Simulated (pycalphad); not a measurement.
Computed with pycalphad from the COST 507 light-alloy database (1999), at 1 atm. No gas phase is included, though pure Al would boil below 3050 K. These are 1990s assessments: newer ones move some temperatures and phases. Kinetics are ignored, which matters at the lower temperatures.

Molar enthalpy of Ta-82.4Al (at.%) in equilibrium (SER reference):

```csv
T (K),H (kJ/mol),phases
3050,86.42,liquid
2900,81.40,liquid
2750,76.39,liquid
2600,71.40,liquid
2450,66.42,liquid
2300,61.47,liquid
2150,56.54,liquid
2000,51.64,liquid
1925,49.21,liquid
1850,37.76,liquid + AL3M_D022
1700,24.23,AL3M_D022 + liquid
1550,18.16,AL3M_D022 + liquid
1400,13.02,AL3M_D022 + liquid
1250,8.16,AL3M_D022 + liquid
1100,3.41,AL3M_D022 + liquid
950,-1.34,AL3M_D022 + liquid
875,-6.92,AL3M_D022 + fcc
800,-9.24,AL3M_D022 + fcc
650,-13.63,AL3M_D022 + fcc
500,-17.77,AL3M_D022 + fcc
```

Cooling from 1925 K to 875 K, across the freezing range, releases 56.1 kJ/mol, or 1040 J/g. The slope is 32 J/(mol K) in the liquid and 31 J/(mol K) just below the solidus, where it includes any heat of precipitation. Liquidus 1877 K, solidus 934 K. Changes were sought between steps of 75 K, so a narrower field can be missed.

Database names, with the compositions (at.%) that they take in these runs: AL3M_D022: Al 75 Ta 25.
